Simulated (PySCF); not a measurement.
Gas-phase reaction: 2 B(CH3)3 + 4 B → 6 BH2 + C6H6

Energies from PySCF, thermal terms from the rigid-rotor harmonic-oscillator model, ideal gas at 1 bar. † marks an energy on the PBE0/def2-TZVP geometry and frequencies; other levels use their own. MP2 freezes the core. 6-31G* has spherical d functions here. Open shells (unrestricted): B (multiplicity 2), BH2 (multiplicity 2); the rest are closed-shell singlets. Spin-orbit splitting is ignored; it lowers the true energy and changes the entropy of B. B3LYP is the form with VWN-RPA correlation. MP2 isn't extrapolated to the basis-set limit.

| level | ΔH°(298 K), kJ |
|---|---|
| B3LYP/6-31G* | -140 |
| M06-2X/def2-TZVP† | ? |
| MP2/def2-TZVPP† | ? |
| PBE/def2-TZVP† | -136 |
| PBE0/def2-SVP† | -125 |

Problem. Some entries are withheld; supply them.

Solution. 
- M06-2X/def2-TZVP†, ΔH°(298 K), kJ: -111
- MP2/def2-TZVPP†, ΔH°(298 K), kJ: -114
